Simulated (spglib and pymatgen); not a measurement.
Simulated powder pattern, Fe Kα, λ = 1.93735 Å (kinematic, ideal powder, no thermal factors, no anomalous dispersion; the 14 strongest lines at most, above 1 %, up to 2θ = 90°):

| 2θ (°) | I/Imax (%) |
|---|---|
| 27.13 | 23 |
| 38.75 | 100 |
| 47.95 | 17 |
| 55.96 | 72 |
| 63.27 | 7.7 |
| 70.14 | 33 |
| 83.13 | 41 |
| 89.46 | 3.4 |

Question: Pick the candidate that matches the pattern.
A. KVCl3, P6₃/mmc (No. 194), a = b = 6.9150 Å, c = 6.1601 Å, α = β = 90.00°, γ = 120.00°
B. KVF3, Pm-3m (No. 221), a = b = c = 4.1294 Å, α = β = γ = 90.00°
C. V4O5F7, P1 (No. 1), a = 5.1258 Å, b = 5.2164 Å, c = 8.7903 Å, α = 74.42°, β = 89.76°, γ = 60.66°
D. RbVF3, Pm-3m (No. 221), a = b = c = 4.1816 Å, α = β = γ = 90.00°

Answer: B, KVF3, Pm-3m (No. 221), a = b = c = 4.1294 Å, α = β = γ = 90.00°

Other candidates: KVCl3, DFT-relaxed, Materials Project mp-1205604; V4O5F7, DFT-relaxed, Materials Project mp-755181; RbVF3, DFT-relaxed, Materials Project mp-556424.

Coordinates from mp-557257 of the Materials Project (computed, not measured). By spglib and pymatgen, symprec 0.01 Å.
